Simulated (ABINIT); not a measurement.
Input and output of a self-consistent single point for LuH2 (P1, 3 atoms in the cell) (ABINIT)

Method: LDA (PW92), PAW (JTH v2.0 LDA PAW) (plane waves; ABINIT).

This input was run:

```
# LuH2, JTH v2.0 LDA PAW
pp_dirpath "./"
pseudos "Lu.LDA_PW-JTH.xml, H.LDA_PW-JTH.xml"
acell 3.5278900816 3.5278900816 3.5278900816 Angstrom
rprim
         0.0000000000    0.7071067812    0.7071067812
         0.7071067812    0.0000000000    0.7071067812
         0.7071067812    0.7071067812    0.0000000000
natom 3
ntypat 2
znucl 71 1
typat 1 2 2
xcart
         9.2459508117    4.8387186108    4.7189097252
         2.3441953166    2.2147696642    2.2652529755
         7.2662592391    7.0888204646    7.1581460390
ecut 30
pawecutdg 60
pawxcdev 0
ixc 7
occopt 7
tsmear 0.00734986
nband 19
kptopt 1
ngkpt 8 8 8
nshiftk 1
shiftk 0 0 0
nstep 50
toldfe 1.0e-09
prtwf 0
prtden 0
enunit 1
```

Output (repeated stretches shortened):

```
 Symmetries : space group P1 (#  1); Bravais aP (primitive triclinic)

 -outvars: echo values of preprocessed input variables --------
            acell      6.6667460811E+00  6.6667460811E+00  6.6667460811E+00 Bohr
             ecut      3.00000000E+01 Hartree
           enunit           1
              ixc           7
         kptrlatt        8    0    0      0    8    0      0    0    8
          kptrlen      5.33339687E+01
            natom           3
            nband          19
            ngfft          36      36      36
          ngfftdg          48      48      48
             nkpt         260
            nstep          50
             nsym           1
           ntypat           2
           occopt           7
        pawecutdg      6.00000000E+01 Hartree
         pawxcdev           0
            rprim      0.0000000000E+00  7.0710678120E-01  7.0710678120E-01
                       7.0710678120E-01  0.0000000000E+00  7.0710678120E-01
                       7.0710678120E-01  7.0710678120E-01  0.0000000000E+00
          spgroup           1
           toldfe      1.00000000E-09 Hartree
           tsmear      7.34986000E-03 Hartree
            typat      1  2  2
           useylm           1
             xred      3.3057999853E-02  9.6796199575E-01  9.9337699564E-01
                       2.2653599900E-01  2.5399099889E-01  2.4328199893E-01
                       7.4040699676E-01  7.7804699659E-01  7.6334099664E-01
            znucl       71.00000    1.00000

== DATASET  1 ==================================================================

 Exchange-correlation functional for the present dataset will be:
  LDA: Perdew-Wang 92 LSD fit to Ceperley-Alder data - ixc=7
 Citation for XC functional:
  J.P.Perdew and Y.Wang, PRB 45, 13244 (1992)

 Real(R)+Recip(G) space primitive vectors, cartesian coordinates (Bohr,Bohr^-1):
 R(1)=  0.0000000  4.7141014  4.7141014  G(1)= -0.1060648  0.1060648  0.1060648
 R(2)=  4.7141014  0.0000000  4.7141014  G(2)=  0.1060648 -0.1060648  0.1060648
 R(3)=  4.7141014  4.7141014  0.0000000  G(3)=  0.1060648  0.1060648 -0.1060648
 Unit cell volume ucvol=  2.0952061E+02 bohr^3
 Angles (23,13,12)=  6.00000000E+01  6.00000000E+01  6.00000000E+01 degrees

 Coarse grid specifications (used for wave-functions):

 getcut: wavevector=  0.0000  0.0000  0.0000  ngfft=  36  36  36
         ecut(hartree)=     30.000   => boxcut(ratio)=   2.19009

 Fine grid specifications (used for densities):

 getcut: wavevector=  0.0000  0.0000  0.0000  ngfft=  48  48  48
         ecut(hartree)=     60.000   => boxcut(ratio)=   2.06484

   2.01210426E+03                                ecore*ucvol(ha*bohr**3)

_setup2: Arith. and geom. avg. npw (full set) are    1642.932    1642.918

--- !BeginCycle
solver: {iscf: 17, nstep: 50, nline: 4, wfoptalg: 10, }
tolerances: {toldfe: 1.00E-09, }
...

     iter   Etot(hartree)      deltaE(h)  residm     nres2
 ETOT  1  -273.19454387119    -2.732E+02 8.777E+01 2.044E+01
 ETOT  2  -281.13390966059    -7.939E+00 8.127E+00 1.654E+03
 ETOT  3  -279.51102922433     1.623E+00 4.233E+00 1.838E+02
 ETOT  4  -279.59033854446    -7.931E-02 8.805E-01 1.187E+02
 ETOT  5  -279.37846755878     2.119E-01 1.100E+00 8.872E+00
 ETOT  6  -279.39732776928    -1.886E-02 8.985E-01 1.013E+01
   [... 23 lines left out ...]
 ETOT 30  -279.35594932558    -5.646E-09 2.145E-04 1.409E-07
 ETOT 31  -279.35594932993    -4.351E-09 2.781E-04 1.886E-08
 ETOT 32  -279.35594933152    -1.588E-09 1.742E-04 1.149E-08
 ETOT 33  -279.35594933161    -8.856E-11 2.008E-04 6.410E-09
 ETOT 34  -279.35594933161     2.046E-12 1.381E-04 5.578E-10

 At SCF step   34, etot is converged :
  for the second time, diff in etot=  2.046E-12 < toldfe=  1.000E-09

 Cartesian components of stress tensor (hartree/bohr^3)
  sigma(1 1)=  1.14726364E-04  sigma(3 2)= -7.30525922E-05
  sigma(2 2)=  9.82355842E-05  sigma(3 1)= -5.51917335E-05
  sigma(3 3)=  8.46130053E-05  sigma(2 1)= -1.13180062E-05

 ----iterations are completed or convergence reached----

 reduced coordinates (array xred) for    3 atoms
       0.033057999853      0.967961995754      0.993376995642
       0.226535999001      0.253990998893      0.243281998934
       0.740406996761      0.778046996595      0.763340996645
 cartesian forces (eV/Angstrom) at end:
    1      0.88425549266643    -0.55073434817947    -0.00575467152830
    2     -0.14820342344207     0.50948580312257     0.11731322828466
    3     -0.73605206922437     0.04124854505690    -0.11155855675636
 frms,max,avg= 4.6385714E-01 8.8425549E-01  -9.352E-06  1.109E-04 -5.326E-05 e/A
 length scales=  6.666746081148  6.666746081148  6.666746081148 bohr
              =  3.527890081600  3.527890081600  3.527890081600 angstroms
 Fermi (or HOMO) energy (eV) =   6.24975   Average Vxc (eV)= -10.72766
 Eigenvalues (   eV  ) for nkpt= 260  k points:
 kpt#   1, nband= 19, wtk=  0.00195, kpt=  0.0000  0.0000  0.0000 (reduced coord)
 -49.82429  -20.34023  -20.33721  -20.33268   -3.13438    1.09523    1.40276    1.40389
   1.40546    1.47266    1.47828    1.47984    5.67807    7.51373    7.61691    8.42553
  10.43022   10.45163   16.58106
 prteigrs : prtvol=0 or 1, do not print more k-points.

--- !EnergyTerms
comment             : Components of total free energy in Hartree
kinetic             :  1.53203993523314E+01
hartree             :  6.77717795128359E+01
xc                  : -6.23965895016492E+00
Ewald energy        : -1.56760414322615E+02
psp_core            :  9.60337161833836E+00
local_psp           : -1.64711195209114E+02
spherical_terms     : -4.43396401406267E+01
internal            : -2.79355358139015E+02
'-kT*entropy'       : -5.98172805134190E-04
total_energy        : -2.79355956311820E+02
total_energy_eV     : -7.60166216077833E+03
...

-Cartesian components of stress tensor (GPa)         [Pressure= -2.9183E+00 GPa]
- sigma(1 1)=  3.37536560E+00  sigma(3 2)= -2.14928111E+00
- sigma(2 2)=  2.89019018E+00  sigma(3 1)= -1.62379659E+00
- sigma(3 3)=  2.48940014E+00  sigma(2 1)= -3.32987183E-01

 Calculation completed.
```

The run converged in 34 iterations.

The starting cell comes from a database of computed structures (which also holds hypothetical and non-ambient phases and stackings), without a prior relaxation at this level. Its atoms were displaced at random from the sites of space group no. 225. Forces in this geometry exceed 1 eV/Å.

Cost on one core of a shared machine: roughly 10 min.
